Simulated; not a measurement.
Molecule: AlCl2, charge 1, multiplicity 1. It need not be the lowest isomer of its formula. 
Geometry from a B3LYP-D3(BJ)/def2-TZVP optimisation:
```xyz
3

Al     0.0000     0.0000     0.0000
Cl     0.0000     0.0000     2.0033
Cl     0.0000     0.0000    -2.0033
```
Charge +1, spin multiplicity 1.

Basis-set convergence of Hartree-Fock and MP2 correlation energies (hartree) with the program. Valence correlation only, unless marked. No spin-orbit coupling. Non-relativistic.

```json
[
 {"basis": "cc-pV(D+d)Z", "functions": "69", "E(HF)": "-1160.76973", "E(corr, MP2)": "-0.31393"},
 {"basis": "cc-pV(T+d)Z", "functions": "117", "E(HF)": "-1160.81640", "E(corr, MP2)": "-0.41872"},
 {"basis": "cc-pV(Q+d)Z", "functions": "192", "E(HF)": "-1160.82537", "E(corr, MP2)": "-0.46088"}
]
```

Extrapolating the two largest sets (X = 3 and 4) as X^-3: E(corr) = (64·(-0.46088) - 27·(-0.41872))/37 = -0.4916 Eh, an estimate of the basis-set limit. The largest set recovers 93.7 % of it, the smallest 63.9 %.
